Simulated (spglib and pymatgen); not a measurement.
Consider the following.

```cif
data_O2Sn2
_chemical_formula_sum 'Sn2 O2'
_space_group_name_H-M_alt 'P 1'
_space_group_IT_number 1
_cell_length_a 3.35500
_cell_length_b 5.67410
_cell_length_c 4.22197
_cell_angle_alpha 90.000
_cell_angle_beta 90.000
_cell_angle_gamma 90.000
loop_
_space_group_symop_operation_xyz
  'x, y, z'
loop_
_atom_site_label
_atom_site_type_symbol
_atom_site_fract_x
_atom_site_fract_y
_atom_site_fract_z
_atom_site_occupancy
Sn1 Sn 0.00000 0.23191 0.51314 1
Sn2 Sn 0.50000 0.76809 0.01314 1
O1 O 0.00000 0.89125 0.73686 1
O2 O 0.50000 0.10875 0.23686 1
```

### Question
Reduce this cell to its standard setting and name the space group.

### Answer
Orthorhombic, point group mm2, Pearson symbol oP4; the primitive cell holds 4 atoms. Sites, in one of the equivalent choices of origin:

Space group Pmn2₁ (No. 31); a = 3.3550 Å, b = 5.6741 Å, c = 4.2220 Å, α = 90.00°, β = 90.00°, γ = 90.00°

| atom | site | symmetry | x | y | z |
|---|---|---|---|---|---|
| Sn | 2a | m.. | 0.0000 | 0.2319 | 0.5131 |
| O | 2a | m.. | 0.5000 | 0.1088 | 0.2369 |

Structure: Materials Project mp-545552, relaxed with DFT. Analysis: spglib and pymatgen, 0.01 Å.
